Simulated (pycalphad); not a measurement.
**Phase fractions of Cr-44.76Mn (wt.%)**

Source of the numbers: pycalphad with the COST 507 light-alloy database (1999); pressure 1 atm. These are 1990s assessments: newer ones move some temperatures and phases. Phase fractions are per mole of atoms. Diffusion is slow at the low end, where real alloys seldom reach equilibrium.

```csv
T (K),LIQUID,BCC_A2,CR3MN5
2000,1.000,-,-
1900,0.951,0.049,-
1800,0.320,0.680,-
1700,-,1.000,-
1200,-,1.000,-
1100,-,0.969,0.031
1000,-,0.727,0.273
900,-,0.619,0.381
800,-,0.555,0.445
700,-,(withheld),(withheld)
600,-,(withheld),(withheld)
500,-,0.452,0.548
```

**Question.** Fill in the missing entries.

**Answer.** 
- 700, BCC_A2: 0.511
- 700, CR3MN5: 0.489
- 600, BCC_A2: 0.478
- 600, CR3MN5: 0.522

Database names, with the compositions (at.%) that they take in these runs: CR3MN5: Mn 62 Cr 38. BCC_A2 is bcc.
